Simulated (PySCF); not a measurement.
Gas-phase reaction: B2H6 + F2 + 6 O = 2 BF(OH)2 + 2 OH

Method: PySCF energies plus ideal-gas RRHO corrections (1 bar). † marks an energy on the PBE0/def2-TZVP geometry and frequencies; other levels use their own. MP2 freezes the core. Open shells (unrestricted): O (multiplicity 3, electronic degeneracy 9), OH (multiplicity 2, electronic degeneracy 4); the rest are closed-shell singlets. Spin-orbit splitting is ignored; it lowers the true energy and changes the entropy of O, OH. BF(OH)2: computed as isolated molecules; such fragments, hydroxides, amides, oligomers or adducts are transient or little studied in the gas. MP2 isn't extrapolated to the basis-set limit; its ΔH°(298 K) is -3521.9 kJ in def2-SVP and -3647.2 kJ in def2-TZVPP. The harmonic model lacks anharmonicity and excited electronic states, which grow with temperature; levels with a mode under 35 cm⁻¹ are left out. Internal rotation in BF(OH)2 is treated as a harmonic vibration of one conformer, which makes the entropy rough.

ΔH° and ΔS° at 298 K: MP2/def2-SVP† -3522 kJ, -485 J/K; MP2/def2-TZVPP† -3647 kJ, -485 J/K; PBE/def2-SVP -3641 kJ, -485 J/K.

Question: With the heat capacities included, give log10 K (1 bar) at 600, 800, 1000, 1600, 2500 K from MP2/def2-SVP†, MP2/def2-TZVPP†, PBE/def2-SVP.

Answer: 
```json
[
 {"T (K)": "600", "MP2/def2-SVP†": "281.1", "MP2/def2-TZVPP†": "292.0", "PBE/def2-SVP": "291.4"},
 {"T (K)": "800", "MP2/def2-SVP†": "204.3", "MP2/def2-TZVPP†": "212.5", "PBE/def2-SVP": "212.0"},
 {"T (K)": "1000", "MP2/def2-SVP†": "158.2", "MP2/def2-TZVPP†": "164.7", "PBE/def2-SVP": "164.3"},
 {"T (K)": "1600", "MP2/def2-SVP†": "88.9", "MP2/def2-TZVPP†": "92.9", "PBE/def2-SVP": "92.7"},
 {"T (K)": "2500", "MP2/def2-SVP†": "47.1", "MP2/def2-TZVPP†": "49.7", "PBE/def2-SVP": "49.5"}
]
```
